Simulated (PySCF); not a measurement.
Gas-phase reaction: SnBr2 + 2 HBr + N2 → SnBr4 + N2H2

Energies from PySCF, thermal terms from the rigid-rotor harmonic-oscillator model, ideal gas at 1 bar. † marks an energy on the PBE0/def2-TZVP geometry and frequencies; other levels use their own. All species are closed-shell singlets. Sn: scalar-relativistic def2 core potential, no spin-orbit coupling. Br: all electrons, no relativistic terms.

PBE/def2-SVP gives ΔH°(298 K) = 66 kJ.

Question: What do PBE0/def2-SVP†, HF/def2-TZVP†, ωB97M-V/def2-TZVP† give?

Answer: PBE0/def2-SVP†: 56 kJ; HF/def2-TZVP†: 114 kJ; ωB97M-V/def2-TZVP†: 61 kJ. For scale, ΔH°(298 K) is 66 kJ at this level, 61 kJ at ωB97M-V/def2-TZVP†, and runs from 2 to 127 kJ over the 17 levels computed († marks an energy on the PBE0/def2-TZVP geometry).
